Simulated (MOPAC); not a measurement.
MOPAC input (MNDO):

```
MNDO 1SCF GEO-OK AUX(PRECISION=9) THREADS=1
Be3

Be   -1.08798700 1   -0.64175900 1    0.00467500 1
Be    1.09965000 1   -0.62090800 1    0.02888200 1
Be   -0.01166300 1    1.26266800 1   -0.03355700 1
```

Output:

```
 *******************************************************************************
 **                                                                           **
 **                              MOPAC v23.2.5                                **
 **                                                                           **
 *******************************************************************************
 ** MOPAC's Digital Object Identifier: https://doi.org/10.5281/zenodo.6511958 **
 **                                                                           **
 ** Please cite the open-source release paper for use of this MOPAC version:  **
 ** J. E. Moussa and J. J. P. Stewart (2026)                                  **
 ** MOPAC: An open-source semiempirical molecular orbital program             **
 ** J. Open Source Softw., 11(119), 8025, https://doi.org/10.21105/joss.08025 **
 *******************************************************************************

                              MNDO CALCULATION RESULTS

 *******************************************************************************
 *  MNDO       - The MNDO Hamiltonian to be used
 *  GEO-OK     - OVERRIDE INTERATOMIC DISTANCE AND OTHER SAFETY CHECKS
 *  1SCF       - DO 1 SCF AND THEN STOP
 *  AUX        - OUTPUT AUXILIARY INFORMATION
 *******************************************************************************
MNDO 1SCF GEO-OK AUX(PRECISION=9) THREADS=1
 Be3

   ATOM   CHEMICAL          X               Y               Z
  NUMBER   SYMBOL      (ANGSTROMS)     (ANGSTROMS)     (ANGSTROMS)

     1      Be         -1.08798700  *  -0.64175900  *   0.00467500  *
     2      Be          1.09965000  *  -0.62090800  *   0.02888200  *
     3      Be         -0.01166300  *   1.26266800  *  -0.03355700  *

          CARTESIAN COORDINATES

    NO.       ATOM           X           Y           Z

     1        Be         -1.0880     -0.6418      0.0047
     2        Be          1.0997     -0.6209      0.0289
     3        Be         -0.0117      1.2627     -0.0336

 Be: (MNDO): M.J.S. DEWAR, H.S. RZEPA, J. AM. CHEM. SOC., 100, 777, (1978)

           Empirical Formula: Be3  =     3 atoms

      MOLECULAR POINT GROUP   :   D3h

      RHF CALCULATION, NO. OF DOUBLY OCCUPIED LEVELS = 3

 -------------------------------------------------------------------------------
 MNDO 1SCF GEO-OK AUX(PRECISION=9) THREADS=1
 Be3

     1SCF WAS SPECIFIED, SO BFGS WAS NOT USED
     SCF FIELD WAS ACHIEVED

                              MNDO CALCULATION
                                                       MOPAC v23.2.5 Linux

          FINAL HEAT OF FORMATION =        134.79190 KCAL/MOL =     563.96931 KJ/MOL

          COSMO AREA              =        108.57 SQUARE ANGSTROMS
          COSMO VOLUME            =         98.73 CUBIC ANGSTROMS

          IONIZATION POTENTIAL    =          6.633482 EV
          HOMO LUMO ENERGIES (EV) =         -6.633  0.213
          NO. OF FILLED LEVELS    =          3
          MOLECULAR WEIGHT        =         27.0365         POINT GROUP:  D3h

          MOLECULAR DIMENSIONS (Angstroms)

            Atom       Atom       Distance
           Be     3   Be     1     2.18787
           Be     2   Be     3     1.89475
           Be     2   Be     1     0.00000

          SCF CALCULATIONS        =          1

   ATOM   CHEMICAL          X               Y               Z
  NUMBER   SYMBOL      (ANGSTROMS)     (ANGSTROMS)     (ANGSTROMS)

     1      Be         -1.08798700  *  -0.64175900  *   0.00467500  *
     2      Be          1.09965000  *  -0.62090800  *   0.02888200  *
     3      Be         -0.01166300  *   1.26266800  *  -0.03355700  *

                             CARTESIAN COORDINATES

   1   Be       -1.087987000    -0.641759000     0.004675000
   2   Be        1.099650000    -0.620908000     0.028882000
   3   Be       -0.011663000     1.262668000    -0.033557000

           Empirical Formula: Be3  =     3 atoms

      MOLECULAR POINT GROUP   :   D3h

                  EIGENVALUES
 -14.07623  -6.63348  -6.63348   0.21259   0.76934   1.52898   1.52898   3.76223
   3.76223   5.17088   5.17088   5.57686

              NET ATOMIC CHARGES AND DIPOLE CONTRIBUTIONS

  ATOM NO.   TYPE          CHARGE      No. of ELECS.   s-Pop       p-Pop
    1         Be           0.000000        2.0000     1.48536     0.51464
    2         Be          -0.000000        2.0000     1.48536     0.51464
    3         Be          -0.000000        2.0000     1.48536     0.51464
 DIPOLE           X         Y         Z       TOTAL
 POINT-CHG.    -0.000    -0.000    -0.000     0.000
 HYBRID        -0.000    -0.000    -0.000     0.000
 SUM           -0.000    -0.000    -0.000     0.000

          ATOMIC ORBITAL ELECTRON POPULATIONS

     Atom    s        px        py        pz
    1 Be   1.48536   0.20547   0.30887   0.00030
    2 Be   1.48536   0.20205   0.31241   0.00019
    3 Be   1.48536   0.36434   0.15015   0.00015

 **********************
 *                    *
 * JOB ENDED NORMALLY *
 *                    *
 **********************

 == MOPAC DONE ==
```

The geometry given is a B3LYP-D3(BJ)/def2-TZVP minimum.
